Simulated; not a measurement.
A model phase of GaBi is hexagonal.

Simulated powder pattern, Fe Kα, λ = 1.93735 Å (kinematic, ideal powder, no thermal factors, no anomalous dispersion; the 18 strongest lines at most, above 1 %, up to 2θ = 90°):

| 2θ (°) | I/Imax (%) |
|---|---|
| 28.47 | 68 |
| 30.03 | 48 |
| 32.28 | 100 |
| 41.86 | 31 |
| 50.42 | 61 |
| 54.76 | 65 |
| 58.92 | 9.9 |
| 59.81 | 47 |
| 61.14 | 18 |
| 62.42 | 2.6 |
| 67.55 | 8.3 |
| 70.00 | 2.9 |
| 77.64 | 25 |
| 81.18 | 8.5 |
| 83.12 | 17 |
| 84.25 | 7.7 |
| 87.71 | 19 |
| 88.91 | 8.9 |

Q: Index the lines and give the lattice centring and cell parameters.

A: Centring P, a = 4.548 Å, b = 4.548 Å, c = 7.477 Å, α = 90.00°, β = 90.00°, γ = 120.00°. Lines: 28.47° (1 0 -1 0), 30.03° (0002), 32.28° (1 0 -1 1), 41.86° (1 0 -1 2), 50.42° (1 1 -2 0), 54.76° (1 0 -1 3), 58.92° (2 0 -2 0), 59.81° (1 1 -2 2), 61.14° (2 0 -2 1), 62.42° (0004), 67.55° (2 0 -2 2), 70.00° (1 0 -1 4), 77.64° (2 0 -2 3), 81.18° (2 1 -3 0), 83.12° (2 1 -3 1), 84.25° (1 1 -2 4), 87.71° (1 0 -1 5), 88.91° (2 1 -3 2). The structure behind the pattern has space group P6₃mc (No. 186); the lines alone need not fix it.

The structure was relaxed: PBE, not spin-polarised, no dispersion term. The cell is a decorated prototype, which may or may not be a known phase. Analysis: spglib and pymatgen, 0.01 Å.
